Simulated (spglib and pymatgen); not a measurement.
## NbVCr in Imma

Space group Imma (No. 74); a = 4.925 Å, b = 5.041 Å, c = 7.015 Å, α = β = γ = 90.00°

```csv
atom,site,symmetry,x,y,z
Nb,4e,mm2,0.0000,0.2500,0.6237
V,4a,2/m..,0.0000,0.0000,0.0000
Cr,4c,.2/m.,0.2500,0.2500,0.2500
```

All Cr atoms are moved by 0.15 Å along [001], the rest is kept.

Give the symmetry of the changed crystal and its independent sites.

Orthorhombic, point group mm2 (order 4, from 8), Pearson symbol oI12. Sites in one of the equivalent settings:

Space group Imm2 (No. 44); a = 4.925 Å, b = 5.041 Å, c = 7.015 Å, α = β = γ = 90.00°

```json
[
 {"atom": "Nb", "site": "2b", "symmetry": "mm2", "x": "0.0000", "y": "0.5000", "z": "0.3763"},
 {"atom": "Nb", "site": "2a", "symmetry": "mm2", "x": "0.0000", "y": "0.0000", "z": "0.6237"},
 {"atom": "V", "site": "4d", "symmetry": "m..", "x": "0.0000", "y": "0.2500", "z": "0.0000"},
 {"atom": "Cr", "site": "4c", "symmetry": ".m.", "x": "0.2500", "y": "0.0000", "z": "0.2714"}
]
```

Coordinates from mp-1220374 of the Materials Project (computed, not measured). Analysis: spglib and pymatgen, 0.01 Å.
